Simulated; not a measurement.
**Unnamed-code run on TiAl (P4mm, 2 atoms in the cell): self-consistent single point**

Method of the run: PBE, PAW files (plane waves; the unnamed code).

Input:

Input for the unnamed code:
```yaml
crystal:
  lattice:
    - [2.844150, 0.000000, 0.000000]
    - [0.000000, 2.844150, 0.000000]
    - [0.000000, 0.000000, 4.090350]
  atoms:
    - { symbol: Ti, position: [0.000000, 0.000000, 0.012224] }
    - { symbol: Al, position: [0.500000, 0.500000, 0.500000] }
basis:
  ecutwfc: 30.9 Ry
kpoints:
  mp_grid:
    grid: [12, 12, 8]
hamiltonian:
  xc: pbe
  pseudopotentials:
    paw: { folder: ./paw }
    kind: paw
scf:
  occupations:
    method: gaussian
    width: 0.0073 Ry
output:
  forces: true
  eigenvalues: true
  stress: true
```

Log, with long lists cut:

```
WARN dft: RAYON_NUM_THREADS=1 ignored (pool sized by the plan → 1); use --threads N
Pseudopotentials: kind: paw
Pseudopotential: Ti, paw, valence charge 12
Pseudopotential: Al, paw, valence charge 3
Crystal: 2 atoms, lattice volume = 33.088 Å³
Basis set: ecut = 420.4159175005146 eV, 673 PW (Γ), exchange–correlation on 40×40×60 points (8 copies of the dense FFT grid, shifted against one another)
Bands: 12, of which v1, the nominal top of the filled ones, is band 8 counted from 1 (7 counted from 0)
Symmetry: 8 space group operations
Space group: P4mm (ITA 99), of the structure as read, at distance tolerance 3.2e-5 Å
k-points: 140 of 1152 (time reversal used)
Initial density: superposition of atomic densities (chi_scale 0.1, normalization cell, long waves kept (reshape's long-wave potential 0.00 eV rms))
Initial wavefunctions: pseudopotential atomic-orbital guess
Eigensolver: davidson
Functional: x = pbe(κ = 0.804, μ = 0.2195149727645171), c = pbe(β = 0.06672455060314922)
SCF iter   1: F=—  HF=-3038.192810 eV  |F-HF|=—  |Δ(HF+E_count)|=         —  Δρ=4.26e-2  dr2=5.92e-1  ethr=3.10e-3  ⟨swp⟩=4.9  Hψ=8426  notcnv=0
all-band conjugate gradients solve this SCF's bands
preconditioner: auto → none
SCF iter   2: F=—  HF=-3038.058922 eV  |F-HF|=—  |Δ(HF+E_count)|=   1.34e-1  Δρ=2.31e-2  dr2=2.07e-1  ethr=3.10e-3  ⟨swp⟩=2.0  Hψ=3367  notcnv=0  defer=30
SCF iter   3: F=—  HF=-3037.979249 eV  |F-HF|=—  |Δ(HF+E_count)|=   7.97e-2  Δρ=3.01e-3  dr2=5.52e-3  ethr=1.38e-3  ⟨swp⟩=2.0  Hψ=2727  notcnv=0  defer=33
SCF iter   4: F=—  HF=-3037.977931 eV  |F-HF|=—  |Δ(HF+E_count)|=   1.32e-3  Δρ=9.90e-4  dr2=6.84e-4  ethr=3.68e-5  ⟨swp⟩=2.1  Hψ=2846  notcnv=0  defer=29
SCF iter   5: F=—  HF=-3037.977784 eV  |F-HF|=—  |Δ(HF+E_count)|=   1.47e-4  Δρ=4.18e-4  dr2=1.42e-4  ethr=4.56e-6  ⟨swp⟩=2.0  Hψ=2151  notcnv=0  defer=29
SCF iter   6: F=—  HF=-3037.977743 eV  |F-HF|=—  |Δ(HF+E_count)|=   4.09e-5  Δρ=7.95e-5  dr2=3.31e-6  ethr=9.50e-7  ⟨swp⟩=2.1  Hψ=2099  notcnv=0  defer=29
SCF iter   7: F=—  HF=-3037.977720 eV  |F-HF|=—  |Δ(HF+E_count)|=   2.32e-5  Δρ=1.55e-5  dr2=9.54e-8  ethr=6.67e-10  ⟨swp⟩=3.9  Hψ=6414  notcnv=0
SCF iter   8: F=-3037.977720 eV  HF=-3037.977720 eV  |F-HF|=2.57e-10  |Δ(HF+E_count)|=   1.61e-9  Δρ=1.64e-6  dr2=8.17e-10  ethr=6.36e-10  ⟨swp⟩=2.1  Hψ=5519  notcnv=0
the search or the solves at the SCF's close seem to have found levels that the self-consistency loop had missed (the run counts 1) …
SCF 1 converged in 8 iterations: F = -3037.977720 eV  dr2 = 8.17e-10
SCF converged after 8 iterations
Free energy (F): -3037.977720 eV
Harris-Foulkes:  -3037.977720 eV  (|F-HF|=2.57e-10)
Internal energy: -3037.969793 eV  (E = F + TS)
E sigma→0 (E₀):  -3037.973756 eV
Entropy (-TS):   -0.007927 eV (-3.964 meV/atom)
Fermi energy:    10.661039 eV
--- Per-component energies (eV) ---
  E_band       = -169.531634
  E_kinetic    = 303.591798
  E_local      = -1145.482074  (includes V_loc(G=0)·N_el)
  E_nonlocal   = 71.229235
  E_hartree    = 476.630473
  E_xc         = -153.993363
  E_vxc        = -174.822146  (∫ρ·V_xc dr)
  E_paw        = -1511.787789  (= ΣΔE_a)
  E_vpaw       = -177.309347  (= ΣTr[D̂ρ^β])
  E_aug_tail   = -0.000087  (compensation charges beyond the density's cutoff)
  E_ewald      = -1078.157987
  E_smearing   = -0.007927  (= −TS)
  E_closure    = 0.000000  (closes the sum)
  Σ components = -3037.977720   (vs F -3037.977720, Δ=0.00e0)
--- Forces (eV/Å), atoms counted from 1 ---
  atom   1  Ti     0.00000000     0.00000000    -0.27304845
  atom   2  Al    -0.00000000     0.00000000     0.27303521
  max |Σ_I F_I| component: 1.32e-5 eV/Å
--- Stress (GPa, compression-positive) ---
       -1.990109       0.000000      -0.000000
        0.000000      -1.990109       0.000000
       -0.000000       0.000000      -1.971699
  P = ⅓ Tr σ = -1.9840 GPa (-19.840 kbar)
  The stress holds the Pulay correction. Without it, at fixed plane waves, as pw.x and ABINIT print it: P = -2.0259 GPa
--- Band table (eV; the first three rows and the last of 140) ---
  k-point 0: bands = ["-45.9748", "-22.3760", "-21.9533", "-21.9533", "1.7376", "8.8422", "9.8476", "10.3245", "12.7696", "12.7696", "13.8833", "16.7081"]
  k-point 1: bands = ["-45.9747", "-22.3783", "-21.9532", "-21.9532", "1.8777", "8.2280", "9.8707", "10.6179", "12.7137", "12.7137", "13.8853", "17.1838"]
  k-point 2: bands = ["-45.9746", "-22.3838", "-21.9531", "-21.9531", "2.2760", "7.0913", "9.9280", "10.9875", "12.5865", "12.5865", "13.8900", "18.3303"]
  k-point 139: bands = ["-45.8696", "-22.3336", "-22.3336", "-22.2830", "8.2173", "8.4537", "8.4537", "12.3227", "12.7387", "13.3847", "14.7464", "14.7464"]
```

The run converged in 8 iterations.

The starting cell has typed, rounded lattice constants, without a prior relaxation at this level. Its lattice was rescaled by up to half a per cent. One atom was moved a little off its site on purpose. Spin polarisation is off. The unnamed code's pressure includes its estimate of the finite-basis (Pulay) stress.
